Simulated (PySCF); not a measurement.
Vertical excitations of a molecule C4H6N2 from TDDFT-PBE/def2-SVPD in PySCF 2.14.0, as energy in eV (oscillator strength): 3.94 (0.000), 5.66 (0.000), 5.85 (0.046), 6.00 (0.225), 6.07 (0.005), 6.36 (0.033), 6.95 (0.038), 6.98 (0.009), 7.16 (0.017), 7.36 (0.004). Lowest triplet (TDA): 3.23 eV. The structure is a stationary point at PBE0-D3(BJ)/def2-SVP. A frequency run showed that this geometry is not a minimum. The values are those of a single conformer.

Task: Which structure fits?
A) CC(C)=NC#N
B) C1=NCCN=C1
C) C/N=C(\C)C#N
D) CC1=NCN=C1

Result: C, C/N=C(\C)C#N
